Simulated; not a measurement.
# MgO (001) on Au(100): work function and capacitance, part 3 of 5

Wanted: Δφ, ε and EOT of MgO (001) on Au(100).

Plane-wave DFT, PBE-D3(BJ), built-in PAW (the session's first sound run).

So far, work function, upper face (eV): step 2 (the bare metal) 4.99; step 3 (6 atoms, units 1) 3.69.

## (7) Film on the metal, relaxed, 8 atoms, units 2

This step: plane-wave DFT, PBE-D3(BJ), built-in PAW.

System of this step: 2 units of MgO (001) on Au(100). The cell holds 8 atoms: 4 Au, 2 Mg and 2 O. Cell: a = 2.977 Å, b = 2.977 Å, c = 28.194 Å, α = 90.0°, β = 90.0°, γ = 90.0°. Regions: metal, 4 atoms (4 Au); film, 4 atoms (2 Mg and 2 O). Vacuum lies along c.

The next thickness, treated alike, to see whether the work function has settled and what the added layers screen.

input.yaml

```yaml
crystal:
  lattice:
    - [2.97691955, 0.0, 0.0]
    - [0.0, 2.97691955, 0.0]
    - [0.0, 0.0, 28.1943443986]
  atoms:
    - { symbol: Au, position: [0.5, 0.5, 0.3192129554] }
    - { symbol: Au, position: [0.0, 0.0, 0.3897749129] }
    - { symbol: Au, position: [0.5, 0.5, 0.4603368705] }
    - { symbol: Au, position: [0.0, 0.0, 0.530898828] }
    - { symbol: Mg, position: [0.5, 0.5, 0.6061266812] }
    - { symbol: O, position: [0.0, 0.0, 0.6061266812] }
    - { symbol: Mg, position: [0.0, 0.0, 0.6807870446] }
    - { symbol: O, position: [0.5, 0.5, 0.6807870446] }
kpoints:
  mp_grid: { grid: [12, 12, 1] }
hamiltonian:
  xc: pbe
  dispersion: d3bj
scf:
  occupations: { method: fermi_dirac, width: 0.1 }
  convergence: { dr2_threshold: 1.0e-09 }
efield:
  axis: 3
  dipole_correction: true
  ramp_position: 0.97
  ramp_width: 0.06
relax:
  f_tol: 0.01
  max_steps: 90
  constraints: [{ sites: [0, 1] }]
output:
  dos: { projected: true, e_range: [-8, 6] }
  bader: true
  write_potential: true
  write_density: true
  volumetric_format: npy
  elf: true
```

Started as:

```
dft run input.yaml --threads 4 --pin off --max-ram 12288MiB --backend cpu --events-out ev --progress --plain --runs-dir out
```

Numbers of over 12 decimals in the logs are rounded to 6 here.

The log of the run:

```text
[...]
Crystal: 8 atoms, lattice volume = 249.860 Å³
Basis set: ecut = 420 eV, 4747 PW (Γ), exchange–correlation on 40×40×384 points (8 copies of the dense FFT grid, shifted against one another)
Bands: 65, of which v1, the nominal top of the filled ones, is band 54 counted from 1 (53 counted from 0)
Symmetry: 8 space group operations
[...]
k-points: 28 of 144
[...]
SCF iter   1: F=—  HF=-57586.360766 eV  |F-HF|=—  |Δ(HF+E_count)|=         —  Δρ=2.89e-3  dr2=5.95e-1  ethr=1.77e-3  p=0.094 e·Å  D=6.82e-2 V/Å  ΔV_dip=-1.92 eV  dr2_dipole=4.06e-1  V_vac-E_F(+/−)=2.67/4.59 eV  ⟨swp⟩=8.5  Hψ=7868  notcnv=0  defer=50
[...]
SCF iter  12: F=-57586.325786 eV  HF=-57586.325786 eV  |F-HF|=1.46e-11  |Δ(HF+E_count)|=   2.23e-9  Δρ=2.19e-7  dr2=1.28e-10  ethr=1.00e-12  p=0.153 e·Å  D=1.11e-1 V/Å  ΔV_dip=-3.12 eV  dr2_dipole=3.64e-12  V_vac-E_F(+/−)=1.90/5.02 eV  ⟨swp⟩=15.1  Hψ=12353  notcnv=0
SCF 1 converged in 12 iterations: F = -57586.325786 eV  dr2 = 1.28e-10
[...]
relax step   1: F+E_penalty+E_count = -57586.32578606 eV  Δ(F+E_penalty+E_count) = +0.000e0 eV  max|allowed force component| = 2.760e0 eV/Å  Δτ_max = 0.0000 Å  (12 SCF iters, accepted)
[...]
SCF iter  10: F=-57586.644415 eV  HF=-57586.644415 eV  |F-HF|=5.75e-10  |Δ(HF+E_count)|=   8.78e-9  Δρ=4.99e-7  dr2=7.08e-10  ethr=1.00e-12  p=0.140 e·Å  D=1.01e-1 V/Å  ΔV_dip=-2.86 eV  dr2_dipole=4.67e-11  V_vac-E_F(+/−)=2.15/5.01 eV  ⟨swp⟩=14.6  Hψ=12189  notcnv=0
SCF 2 converged in 10 iterations: F = -57586.644415 eV  dr2 = 7.08e-10
relax step   2: F+E_penalty+E_count = -57586.64441507 eV  Δ(F+E_penalty+E_count) = -3.186e-1 eV  max|allowed force component| = 1.057e0 eV/Å  Δτ_max = 0.0996 Å  (10 SCF iters, accepted)
[...]
SCF iter  11: F=-57586.672083 eV  HF=-57586.672083 eV  |F-HF|=3.84e-9  |Δ(HF+E_count)|=  4.58e-10  Δρ=1.50e-7  dr2=5.37e-11  ethr=1.00e-12  p=0.038 e·Å  D=2.78e-2 V/Å  ΔV_dip=-0.78 eV  dr2_dipole=1.77e-21  V_vac-E_F(+/−)=4.23/5.01 eV  ⟨swp⟩=14.9  Hψ=12107  notcnv=0
SCF 3 converged in 11 iterations: F = -57586.672083 eV  dr2 = 5.37e-11
relax step   3: F+E_penalty+E_count = -57586.67208271 eV  Δ(F+E_penalty+E_count) = -2.767e-2 eV  max|allowed force component| = 1.126e0 eV/Å  Δτ_max = 0.1972 Å  (11 SCF iters, accepted)
[...]
relax step   4: F+E_penalty+E_count = -57586.75898903 eV  Δ(F+E_penalty+E_count) = -8.691e-2 eV  max|allowed force component| = 1.284e-1 eV/Å  Δτ_max = 0.1916 Å  (10 SCF iters, accepted)
[...]
relax step   5: F+E_penalty+E_count = -57586.76165290 eV  Δ(F+E_penalty+E_count) = -2.664e-3 eV  max|allowed force component| = 5.469e-2 eV/Å  Δτ_max = 0.0396 Å  (9 SCF iters, accepted)
[...]
relax step   6: F+E_penalty+E_count = -57586.76278532 eV  Δ(F+E_penalty+E_count) = -1.132e-3 eV  max|allowed force component| = 1.470e-2 eV/Å  Δτ_max = 0.0204 Å  (9 SCF iters, accepted)
SCF iter   1: F=—  HF=-57586.762945 eV  |F-HF|=—  |Δ(HF+E_count)|=         —  Δρ=3.17e-4  dr2=4.45e-4  ethr=4.02e-6  p=0.085 e·Å  D=6.18e-2 V/Å  ΔV_dip=-1.74 eV  dr2_dipole=3.24e-8  V_vac-E_F(+/−)=3.27/5.01 eV  ⟨swp⟩=2.2  Hψ=3342  notcnv=0  defer=102
[...]
SCF iter   8: F=-57586.762845 eV  HF=-57586.762845 eV  |F-HF|=1.08e-9  |Δ(HF+E_count)|=   1.74e-9  Δρ=1.93e-7  dr2=9.25e-11  ethr=1.00e-12  p=0.085 e·Å  D=6.16e-2 V/Å  ΔV_dip=-1.74 eV  dr2_dipole=7.25e-13  V_vac-E_F(+/−)=3.27/5.01 eV  ⟨swp⟩=11.8  Hψ=11349  notcnv=0
SCF 7 converged in 8 iterations: F = -57586.762845 eV  dr2 = 9.25e-11
relax step   7: F+E_penalty+E_count = -57586.76284478 eV  Δ(F+E_penalty+E_count) = -5.946e-5 eV  max|allowed force component| = 2.236e-3 eV/Å  Δτ_max = 0.0071 Å  (8 SCF iters, accepted)
[...]
SCF converged after 8 iterations
Free energy (F): -57586.762845 eV
[...]
Internal energy: -57586.715803 eV  (E = F + TS)
E sigma→0 (E₀):  -57586.739324 eV
Entropy (-TS):   -0.047042 eV (-5.880 meV/atom)
Fermi energy:    4.713167 eV
Dipole field:    D = 0.061573 V/Å  (p = 0.085021 e·Å, saw-weighted, corrected)
Work function:   Φ+ = 3.2749 eV   Φ− = 5.0109 eV
[...]
--- Forces (eV/Å), atoms counted from 1 ---
  atom   1  Au    -0.00000000     0.00000000     0.11543113
  atom   2  Au    -0.00000000     0.00000000    -0.11454997
  atom   3  Au    -0.00000000     0.00000000    -0.00047193
  atom   4  Au     0.00000000     0.00000000    -0.00095747
  atom   5  Mg     0.00000000     0.00000000    -0.00175647
  atom   6  O      0.00000000     0.00000000    -0.00061497
  atom   7  Mg    -0.00000000     0.00000000     0.00223650
  atom   8  O     -0.00000000     0.00000000     0.00072693
  max |Σ_I F_I| component: 4.37e-5 eV/Å
--- Band table (eV; the first three rows and the last of 28) ---
  k-point 0: bands = [... 50 lower, 2.6887, 2.6887, 2.8165, 2.9566, 2.9566, 4.7836, 6.2099, 6.9374, ... 7 higher]
  k-point 1: bands = [... 50 lower, 2.5452, 2.6951, 2.7687, 2.9876, 3.1698, 5.0346, 6.5268, 7.1043, ... 7 higher]
  k-point 2: bands = [... 50 lower, 2.3963, 2.6509, 2.7831, 2.9966, 3.5642, 5.6195, 7.1052, 7.7212, ... 7 higher]
  k-point 27: bands = [... 50 lower, 3.0839, 3.3847, 6.5653, 6.5653, 8.9441, 8.9441, 9.2070, 9.2220, ... 7 higher]
--- Relaxed structure (7 steps of the walk, 7 accepted, 0 SCFs on fresh bases) ---
  F+E_penalty+E_count = -57586.76284478 eV   max|allowed force component| = 2.236e-3 eV/Å
  atoms:
    - { symbol: Au, position: [0.5, 0.5, 0.3192129554] }
    - { symbol: Au, position: [0.0, 0.0, 0.389775] }
    - { symbol: Au, position: [0.5, 0.5, 0.459812] }
    - { symbol: Au, position: [0, 0.0, 0.529101] }
    - { symbol: Mg, position: [0.5, 0.5, 0.618815] }
    - { symbol: O, position: [0, 0.0, 0.620429] }
    - { symbol: Mg, position: [0, 0.0, 0.694541] }
    - { symbol: O, position: [0.5, 0.5, 0.695996] }
--- Bader charges: 8 sites ---
  site symbol  charge [e]  shift [e]
     0     Au     -0.0414     0.0000
     1     Au      0.0369     0.0000
     2     Au      0.0287     0.0000
     3     Au     -0.1323     0.0000
     4     Mg      1.7161     0.0036
     5      O     -1.6159     0.0039
     6     Mg      1.7132     0.0040
     7      O     -1.7053     0.0037
  estimated error of the sums over rays = 3.9e-4 e
```

Wall time 91 s (4 threads of Arm Neoverse V1, shared host); peak memory 0.9 GiB.

Step by step:

```
step  energy less that of the first step (eV)  largest force component (eV/Å)
   1                                   0.0000                          2.7605
   2                                  -0.3186                          1.0565
   3                                  -0.3463                          1.1258
   4                                  -0.4332                          0.1284
   5                                  -0.4359                          0.0547
   6                                  -0.4370                          0.0147
   7                                  -0.4371                          0.0022
```

The run keeps the 8 symmetry operations that it works with, so distortions that break them were not tested.

The atoms that moved most (Å):

```
atom     dx     dy      dz  length
  O8  0.000  0.000   0.429   0.429
  O6  0.000  0.000   0.403   0.403
 Mg7  0.000  0.000   0.388   0.388
 Mg5  0.000  0.000   0.358   0.358
 Au4  0.000  0.000  -0.051   0.051
 Au3  0.000  0.000  -0.015   0.015
```

The relaxed structure:

```cif
data_structure
_symmetry_space_group_name_H-M 'P 1'
_symmetry_Int_Tables_number 1
_cell_length_a 2.9769
_cell_length_b 2.9769
_cell_length_c 28.1943
_cell_angle_alpha 90.000
_cell_angle_beta 90.000
_cell_angle_gamma 90.000
_cell_volume 249.86
loop_
_atom_site_label
_atom_site_type_symbol
_atom_site_fract_x
_atom_site_fract_y
_atom_site_fract_z
_atom_site_occupancy
Au1 Au 0.50000 0.50000 0.31921 1
Au2 Au 0.00000 0.00000 0.38977 1
Au3 Au 0.50000 0.50000 0.45981 1
Au4 Au 0.00000 0.00000 0.52910 1
Mg5 Mg 0.50000 0.50000 0.61881 1
O6 O 0.00000 0.00000 0.62043 1
Mg7 Mg 0.00000 0.00000 0.69454 1
O8 O 0.50000 0.50000 0.69600 1
```

This step gave:

- energy at zero smearing: -57586.7393 eV
- work function, upper face: 3.275 eV
- work function, lower face: 5.011 eV
- dipole along the normal: 0.08502 e·Å
- step between the vacuum levels: -1.736 eV

The density of states has structure finer than the step of the table below, so its rows give means over 0.25 eV, whole bins alone (the curve runs from -8 to 2 eV). Peaks (eV: height): -5.190: 17.7, -5.020: 20.6, -4.280: 20.1, -4.180: 19.2, -3.580: 17.8, -2.460: 22.5, -1.750: 19.8.

The density of states by energy, zero at the Fermi level; means over each step:

energy (eV), density of states (states/eV a cell) and a bar:
```
    -7.75        0.4 
    -7.50        0.4 
    -7.25        0.9 #
    -7.00        1.2 #
    -6.75        2.1 ###
    -6.50        3.0 #####
    -6.25        4.8 #########
    -6.00        8.0 ###############
    -5.75        8.1 ###############
    -5.50        9.8 ##################
    -5.25        9.6 ##################
    -5.00       11.1 #####################
    -4.75        8.9 #################
    -4.50        9.3 #################
    -4.25       13.8 ##########################
    -4.00       11.0 #####################
    -3.75       10.4 ###################
    -3.50       12.9 ########################
    -3.25       11.6 ######################
    -3.00       13.1 #########################
    -2.75       13.7 ##########################
    -2.50       15.8 ##############################
    -2.25       14.5 ###########################
    -2.00       11.0 #####################
    -1.75        9.8 ##################
    -1.50        2.3 ####
    -1.25        1.5 ##
    -1.00        1.4 ##
    -0.75        1.4 ##
    -0.50        1.4 ##
    -0.25        1.3 ##
     0.00        1.2 ##
     0.25        1.4 ##
     0.50        1.5 ##
     0.75        1.3 ##
     1.00        1.3 ##
     1.25        1.2 ##
     1.50        1.3 ##
     1.75        1.4 ##
```

Projected DOS per atom over height of the atomic layer and energy from the Fermi level. Layers: Au Au Au Au MgO MgO from below.

Ten even steps from '_' (0.00 states/eV) to '@' (3.50 states/eV), each cell a mean:
```
____________
____________
____________
____________
____________
____________
____________
........____
********____
@@**++**..==
@@==++**::--
%%==++##....
##==--##..::
**##%%%%....
==****++..__
==++==++::..
--**====::..
::++##==..__
__--==..____
__....______
____________
____________
```
Columns: height of the atomic layer (Å) from 9 to 19.6 (not evenly spaced); rows upwards: energy from the Fermi level (eV) from -7.95 to 1.95.

ELF in the ca plane at fractional y = 0.000, with atoms of Au and O and Mg within 0.2 Å of it. It is the smooth field of the valence electrons, not physical close to the nuclei.

Values, 5 rows by 16 columns, each cell a mean:
```
0.11 0.17 0.48 0.54 0.19 0.18 0.51 0.52 0.33 0.74 0.47 0.31 0.13 0.01 0.00 0.00
0.17 0.18 0.27 0.30 0.18 0.18 0.28 0.31 0.18 0.53 0.21 0.05 0.05 0.03 0.00 0.00
0.19 0.19 0.19 0.20 0.18 0.18 0.20 0.22 0.10 0.15 0.07 0.08 0.08 0.03 0.00 0.00
0.15 0.18 0.34 0.38 0.18 0.18 0.35 0.38 0.24 0.71 0.32 0.11 0.05 0.02 0.00 0.00
0.09 0.16 0.52 0.59 0.20 0.19 0.56 0.57 0.35 0.63 0.49 0.33 0.18 0.01 0.00 0.00
```
Columns run along c (16.0 Å, from fractional 0.29 to 0.86 of the cell), rows up along a (3.0 Å). Atoms in or near the plane, at fractional coordinates: Au at (0.39, 0.00), Au at (0.53, 0.00), O at (0.62, 0.00), Mg at (0.69, 0.00).

Electrostatic potential energy in the ca plane at fractional y = 0.000, with atoms of Au and O and Mg within 0.2 Å of it. With pseudopotentials it is smooth inside the atoms' cores, unlike the true potential.

Values in eV, 5 rows by 16 columns, each cell a mean:
```
  8   7 -28 -35   5   6 -30 -32   5 -25  -1 -32  -8   7   8   9
  7   6  -2  -4   6   6  -2  -3   7   6   6   1   4   8   8   9
  7   6   5   5   6   6   6   6   7   6   7   5   7   8   8   9
  8   7 -10 -15   6   6 -12 -13   7   1   5  -7   1   8   8   9
  9   7 -32 -39   4   6 -34 -36   4 -36  -5 -40 -13   7   8   9
```
Columns run along c (16.0 Å, from fractional 0.29 to 0.86 of the cell; values clipped at the 3rd and 97th percentile), rows up along a (3.0 Å). Atoms in or near the plane, at fractional coordinates: Au at (0.39, 0.00), Au at (0.53, 0.00), O at (0.62, 0.00), Mg at (0.69, 0.00).

Valence density in the ca plane at fractional y = 0.000, with atoms of Au and O and Mg within 0.2 Å of it. It is the smooth field of the valence electrons, not physical close to the nuclei.

Ten steps, logarithmic in the rise over the least value, from '0' (0 e/Å³) to '9' (23 e/Å³), each cell a mean:
```
00001257875210012678742136653148851000000000
00001135653111112456531123432113410000000000
00111112321111111223210011211000000000000000
01111111111111111111110000000000000000000000
01111111221111111122110001110000000000000000
00111124542111111345421112321001200000000000
00001246764210012577641135542136730000000000
00001268885210013688752146763159961000000000
```
Columns run along c (16.0 Å, from fractional 0.29 to 0.86 of the cell), rows up along a (3.0 Å). Atoms in or near the plane, at fractional coordinates: Au at (0.39, 0.00), Au at (0.53, 0.00), O at (0.62, 0.00), Mg at (0.69, 0.00).

The relaxation took 7 steps and lowered the energy by 0.44 eV; the largest force on the free atoms ends at 0.0022 eV/Å.

The work function is now 3.27 eV, -1.72 eV from the bare metal.

## (8) Single point, 8 atoms, units 2, field 0.1 V/Å

input.yaml

```yaml
crystal:
  lattice:
    - [2.97691955, 0.0, 0.0]
    - [0.0, 2.97691955, 0.0]
    - [0.0, 0.0, 28.1943443986]
  atoms:
    - { symbol: Au, position: [0.5, 0.5, 0.3192129554] }
    - { symbol: Au, position: [0.0, 0.0, 0.3897749129] }
    - { symbol: Au, position: [0.5, 0.5, 0.4598115206] }
    - { symbol: Au, position: [0.0, 0.0, 0.5291013061] }
    - { symbol: Mg, position: [0.5, 0.5, 0.6188147645] }
    - { symbol: O, position: [0.0, 0.0, 0.6204290347] }
    - { symbol: Mg, position: [0.0, 0.0, 0.6945411942] }
    - { symbol: O, position: [0.5, 0.5, 0.6959958662] }
kpoints:
  mp_grid: { grid: [12, 12, 1] }
hamiltonian:
  xc: pbe
  dispersion: d3bj
scf:
  occupations: { method: fermi_dirac, width: 0.1 }
  convergence: { dr2_threshold: 1.0e-10 }
efield:
  axis: 3
  dipole_correction: true
  ramp_position: 0.97
  ramp_width: 0.06
  amplitude: 0.1
output:
  write_potential: true
  write_density: true
  volumetric_format: npy
```

The log of the run:

```text
[...]
Crystal: 8 atoms, lattice volume = 249.860 Å³
Basis set: ecut = 420 eV, 4747 PW (Γ)
Bands: 65, of which v1, the nominal top of the filled ones, is band 54 counted from 1 (53 counted from 0)
Symmetry: 8 space group operations
[...]
k-points: 28 of 144
[...]
k-point 0: bands = [... 50 lower, 2.7264, 2.7264, 2.7881, 2.9344, 2.9344, 4.7647, 6.2147, 7.0541, ... 7 higher]
  k-point 1: bands = [... 50 lower, 2.5302, 2.7163, 2.7556, 2.9630, 3.1508, 5.0138, 6.5545, 7.2009, ... 7 higher]
  k-point 2: bands = [... 50 lower, 2.3762, 2.6699, 2.7790, 2.9704, 3.5445, 5.5944, 7.2271, 7.7261, ... 7 higher]
  k-point 27: bands = [... 50 lower, 3.0603, 3.3545, 6.5391, 6.5391, 8.9172, 8.9172, 9.1800, 9.1963, ... 7 higher]
[key lines of the parts left out:]
SCF converged after 14 iterations
Free energy (F): -57586.774328 eV
Fermi energy:    4.687062 eV
Dipole field:    D = 0.105536 V/Å  (p = 0.145725 e·Å, saw-weighted, corrected)
```

Elapsed: 20 s, on 4 threads; peak memory 0.88 GiB.

The dipole is 0.146 e·Å.

## (9) Single point, 8 atoms, units 2, field -0.1 V/Å

Changes to input.yaml since step 8:

```diff
@@ -27,3 +27,3 @@
   ramp_width: 0.06
-  amplitude: 0.1
+  amplitude: -0.1
 output:
```

The log of the run:

```text
[...]
Crystal: 8 atoms, lattice volume = 249.860 Å³
Basis set: ecut = 420 eV, 4747 PW (Γ)
Bands: 65, of which v1, the nominal top of the filled ones, is band 54 counted from 1 (53 counted from 0)
Symmetry: 8 space group operations
[...]
k-points: 28 of 144
[...]
k-point 0: bands = [... 50 lower, 2.6508, 2.7026, 2.8434, 2.9792, 2.9792, 4.7994, 6.1855, 6.8234, ... 7 higher]
  k-point 1: bands = [... 50 lower, 2.5618, 2.6653, 2.7926, 3.0115, 3.1880, 5.0526, 6.4656, 7.0240, ... 7 higher]
  k-point 2: bands = [... 50 lower, 2.4126, 2.6226, 2.7981, 3.0217, 3.5827, 5.6422, 6.9569, 7.7241, ... 7 higher]
  k-point 27: bands = [... 50 lower, 3.1059, 3.4134, 6.5900, 6.5900, 8.9693, 8.9693, 9.2325, 9.2462, ... 7 higher]
[key lines of the parts left out:]
SCF converged after 14 iterations
Free energy (F): -57586.757331 eV
Fermi energy:    4.737673 eV
Dipole field:    D = 0.017531 V/Å  (p = 0.024207 e·Å, saw-weighted, corrected)
```

Run time: 21 s. Hardware: 4 threads; peak memory 0.88 GiB.

The dipole is 0.0242 e·Å.

[end of part 3 of 5]

[Logs are printed without paths, hosts, clocks, repeated set-up lines and the standing remarks that a program may print on its own settings, such as how far it seeks lower states.]

[Hosts, paths, dates, database ids (printed as entryN), source tags and the programs' standing remarks are cut or masked in the printed files.]

[Maps of the electrostatic potential energy from the program leave out the sawtooth potential of an applied field or a dipole correction, so their vacuum need not be flat; planar profiles and work functions include it.]
